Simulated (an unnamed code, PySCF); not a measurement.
Reaction (SMILES): FC(F)(F)CCl + 5 [H][H] (H2) → 2 C (CH4) + Cl (HCl) + 3 F (HF)
Geometries: B3LYP-D3(BJ)/def2-TZVP minima from the unnamed code, one conformer each, not searched for the lowest. Frequencies are from the unnamed code or PySCF.

Property: energy of full hydrogenation (enthalpy at 298 K, with B3LYP-D3(BJ) rigid-rotor harmonic-oscillator terms), in kJ/mol. Cores are frozen in the correlated levels unless marked. No spin-orbit coupling. Non-relativistic. CBS marks a two-point X^-3 extrapolation of the correlation energy; Hartree-Fock from the larger set. The bracket is a focal-point correction in the basis named.

RI-MP2/CBS(aug-cc-pV(T+d)Z,aug-cc-pV(Q+d)Z)+[CCSD(T)-MP2]/aug-cc-pV(T+d)Z (unnamed code) gives -308.6 kJ/mol.

Another calculation gave -304.7 kJ/mol. Which level was it?
A) PBE0/def2-TZVPD (unnamed code)
B) HF/def2-TZVPD (PySCF)
C) M06-2X/def2-TZVPD (PySCF)
D) r2SCAN0/def2-TZVPD (unnamed code)

A, PBE0/def2-TZVPD (unnamed code). The others give -286.4 (r2SCAN0), -321.9 (HF), -263.8 (M06-2X) kJ/mol.
